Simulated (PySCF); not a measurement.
Lowest empty level (eV) of eight compounds of closed-shell metals: PBE beside ωB97X, computed with PySCF for isolated molecules in the bases named; differences from unrounded values. The eight are the first of their class met in an unordered collection, after screening for sound electronic states; none was chosen by its value. Each molecule has one DFT geometry for both levels.

| molecule | basis | ωB97X | PBE | difference |
|---|---|---|---|---|
| Ga(F)2(Cl)(OH2) (ClF2GaH2O), SMILES O.[F][Ga]([F])[Cl] (of its parts, which are bonded in the computed structure), neutral, multiplicity 1 | def2-TZVP | 1.05 | -2.05 | -3.10 |
| Ga(H)2(Et) (C₂H₇Ga), SMILES C[CH2][GaH2] | def2-TZVPD | 0.47 | -2.22 | -2.69 |
| C3H6AlNO, SMILES [CH3][Al]([N]=C=O)[CH3] | def2-TZVP | 1.07 | -1.63 | -2.69 |
| CH₃AlCl₂S, SMILES C[S][Al]([Cl])[Cl] | def2-TZVP | 0.95 | -1.88 | -2.83 |
| Al(CF3)(F)(OH) (CHAlF₄O), SMILES [C](F)(F)([Al]([F])[OH])F | def2-TZVP | 1.02 | -1.79 | -2.81 |
| Al(Me)(OMe)(SH) (C2H7AlOS), SMILES C[O][Al]([SH])[CH3] | def2-TZVP | 1.79 | -0.89 | -2.68 |
| GaH₃O₂Se, SMILES [OH][Ga]([OH])[SeH] | def2-TZVP | 0.86 | -2.00 | -2.86 |
| CH6AlAsO, SMILES C[O][AlH][AsH2] | def2-TZVP | 0.94 | -1.68 | -2.63 |

PBE lies below ωB97X in 8 and above it in 0 of the eight; the mean signed difference is -2.79 and the largest -3.10 eV.
